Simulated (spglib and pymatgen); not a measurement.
Zr$_{3}$As: a form to analyse

This cell was written in a non-standard basis with a shifted origin.

```
CELL_PARAMETERS angstrom
     -2.53831    10.77170    10.97673
     -4.16707    -2.96379     1.94482
      1.98991   -12.07884     1.24629
ATOMIC_POSITIONS crystal
  As 0.68124 0.86156 0.16599
  As 0.10050 0.43058 0.67369
  As 0.34665 0.44230 0.08525
  As 0.93509 0.77312 0.75443
  As 0.60050 0.35386 0.67369
  As 0.84665 0.51902 0.08525
  As 0.43509 0.84984 0.75443
  As 0.18124 0.93828 0.16599
  Zr 0.82201 0.98844 0.81636
  Zr 0.05762 0.62162 0.23125
  Zr 0.78003 0.06675 0.03247
  Zr 0.74621 0.33702 0.44193
  Zr 0.66740 0.44707 0.08553
  Zr 0.95973 0.30370 0.02332
  Zr 0.45973 0.78148 0.02332
  Zr 0.42549 0.91920 0.38560
  Zr 0.03553 0.95512 0.39775
  Zr 0.32201 0.51066 0.81636
  Zr 0.28003 0.00013 0.03247
  Zr 0.72412 0.67052 0.60843
  Zr 0.92549 0.44142 0.38560
  Zr 0.53553 0.38120 0.39775
  Zr 0.16740 0.51369 0.08553
  Zr 0.50171 0.29201 0.80721
  Zr 0.85625 0.85072 0.45408
  Zr 0.22412 0.24444 0.60843
  Zr 0.00171 0.22539 0.80721
  Zr 0.24621 0.91094 0.44193
  Zr 0.11434 0.84507 0.75415
  Zr 0.35625 0.37294 0.45408
  Zr 0.61434 0.77845 0.75415
  Zr 0.55762 0.04770 0.23125
```

Question: Determine the space group and list the independent atoms.

Answer: Tetragonal, point group 4/m, Pearson symbol tP32; the primitive cell holds 32 atoms. Sites, in one of the equivalent choices of origin:

Space group P4₂/n, origin choice 1 (No. 86); a = 11.0218 Å, b = 11.0218 Å, c = 5.4709 Å, α = 90.00°, β = 90.00°, γ = 90.00°

```json
[
 {"atom": "Zr", "site": "8g", "symmetry": "1", "x": "0.4167", "y": "0.1053", "z": "0.0370"},
 {"atom": "Zr", "site": "8g", "symmetry": "1", "x": "0.1392", "y": "0.0265", "z": "0.2833"},
 {"atom": "Zr", "site": "8g", "symmetry": "1", "x": "0.7154", "y": "0.1811", "z": "0.0111"},
 {"atom": "As", "site": "8g", "symmetry": "1", "x": "0.2058", "y": "0.0404", "z": "0.7884"}
]
```

Structure: Materials Project mp-1200894, relaxed with DFT. Analysis: spglib and pymatgen, 0.01 Å.
